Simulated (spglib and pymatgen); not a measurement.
Space group P2₁/c (No. 14); a = 7.7545 Å, b = 8.2196 Å, c = 13.6466 Å, α = γ = 90.00°, β = 124.37°

```tsv
atom	site	symmetry	x	y	z
K	2d	-1	0.5000	0.0000	0.5000
Cs	4e	1	0.2708	0.4326	0.2507
Fe	2a	-1	0.0000	0.0000	0.0000
C	4e	1	0.0918	0.0229	0.1619
C	4e	1	0.2343	0.1244	0.0312
C	4e	1	0.1610	0.8045	0.0398
N	4e	1	0.1475	0.0397	0.2615
N	4e	1	0.3805	0.2001	0.0522
N	4e	1	0.2613	0.6848	0.0649
```

Primitive lattice vectors (Å):
```
 7.7545   0.0000   0.0000
 0.0000   8.2196   0.0000
-7.7046   0.0000  11.2636
```

### Question
Give the reciprocal lattice vectors (with 2π) and the volume of the Brillouin zone.

### Answer
rows in 1/Å:
```
0.8103  0.0000  0.5542
0.0000  0.7644  0.0000
0.0000  0.0000  0.5578
```

Zone volume 0.3455 Å⁻³.

### Question
Reduce the Γ-centred 8×6×4 Monkhorst–Pack mesh by symmetry and time reversal: how many points are left?

### Answer
72 of 192.

The structure is the DFT-relaxed one (GGA, GGA+U or r2SCAN) of Materials Project entry mp-505660. Analysis: spglib and pymatgen, 0.01 Å.
